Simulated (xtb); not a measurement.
Harmonic IR lines of one isomer of C3H4O2, unscaled. Level of theory: xtb 6.7.1 with GFN2-xTB.

| wavenumber (cm⁻¹) | relative intensity |
|---|---|
| 830 | 40 |
| 909 | 3.9 |
| 970 | 7.9 |
| 1033 | 12 |
| 1121 | 3.2 |
| 1198 | 29 |
| 1359 | 11 |
| 1396 | 5.7 |
| 1566 | 100 |
| 1685 | 54 |
| 2824 | 32 |
| 2865 | 32 |

Problem. Name which structure gives these lines.
A) `O=C/C=C\O`
B) `OC#CCO`
C) `O/C=C1\CO1`
D) `O=C/C=C/O`

Solution. A, `O=C/C=C\O`
